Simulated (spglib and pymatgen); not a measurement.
Film: Hf6FeSb2, P-62m (No. 189), a = b = 7.7042 Å, c = 3.5867 Å, α = β = 90.00°, γ = 120.00°.

Substrate: SrTiO3, Pm-3m (No. 221), a = b = c = 3.9127 Å, α = β = γ = 90.00°; face (001).

Task: Find a small coincidence cell for low-index faces of Hf6FeSb2 on SrTiO3 (001), and its misfit.

Result: One answer among several that fit: lattice matching after Zur and McGill, cells up to 250 Å², about 3 % in length and 1 % in angle, strain as put on the film; geometry alone, chemistry at the interface ignored.

```csv
film face,film meshes,substrate meshes,area (Å²),side 1 (Å),side 2 (Å),angle (°),strain 1 (%),strain 2 (%)
(001),3,10,153.1,7.83,19.95,78.7,+1.6,-2.1
(100),none,–,–,–,–,–,–,–
(110),none,–,–,–,–,–,–,–
(101),1,4,61.2,7.83,8.75,63.4,+1.6,+3.0
```

SrTiO3: The structure is the DFT-relaxed one (GGA, GGA+U or r2SCAN) of Materials Project entry mp-5229.

Structure: Materials Project mp-1206135, relaxed with DFT. (spglib and pymatgen; tolerance 0.01 Å.)
